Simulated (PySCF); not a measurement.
Gas-phase reaction: ZrCl₄.H₂O + 6 OH → ZrCl₂(OH)₂ + 2 ClO + 3 H₂O

Energies from PySCF (xtb for GFN2), thermal terms from the rigid-rotor harmonic-oscillator model, ideal gas at 1 bar. † marks an energy on the PBE0/def2-TZVP geometry and frequencies; other levels use their own. Open shells (unrestricted): OH (multiplicity 2, electronic degeneracy 4), ClO (multiplicity 2, electronic degeneracy 4); the rest are closed-shell singlets. GFN2 has no spin-polarisation term. Spin-orbit splitting is ignored; it lowers the true energy and changes the entropy of OH, ClO. Zr: scalar-relativistic def2 core potential, no spin-orbit coupling. Adducts (ZrCl₄.H₂O) have no counterpoise correction, and HF, PBE, BLYP, B3LYP and PBE0 lack dispersion. ZrCl₄.H₂O, ZrCl₂(OH)₂: computed as isolated molecules; such fragments, hydroxides, amides, oligomers or adducts are transient or little studied in the gas. The harmonic model lacks anharmonicity and excited electronic states, which grow with temperature; levels with a mode under 35 cm⁻¹ are left out. Soft modes under 120 cm⁻¹ make the harmonic entropy rough for ZrCl₄.H₂O, ZrCl₂(OH)₂.

ΔH° and ΔS° at 298 K: BLYP/def2-TZVP† -766 kJ, -135 J/K; GFN2-xTB -1166 kJ, -127 J/K; PBE/def2-TZVP† -806 kJ, -135 J/K; PBE0/def2-QZVP† -692 kJ, -135 J/K; PBE0/def2-SVP† -618 kJ, -135 J/K.

Question: With the heat capacities included, give log10 K (1 bar) at 500, 600, 800, 1600, 1800 K from BLYP/def2-TZVP†, GFN2-xTB, PBE/def2-TZVP†, PBE0/def2-QZVP†, PBE0/def2-SVP†.

Answer: 
```tsv
T (K)	BLYP/def2-TZVP†	GFN2-xTB	PBE/def2-TZVP†	PBE0/def2-QZVP†	PBE0/def2-SVP†
500	72.8	115.0	76.9	65.0	57.3
600	59.4	94.6	62.8	52.9	46.4
800	42.5	69.0	45.1	37.6	32.8
1600	17.0	30.5	18.3	14.6	12.2
1800	14.2	26.2	15.3	12.0	9.9
```
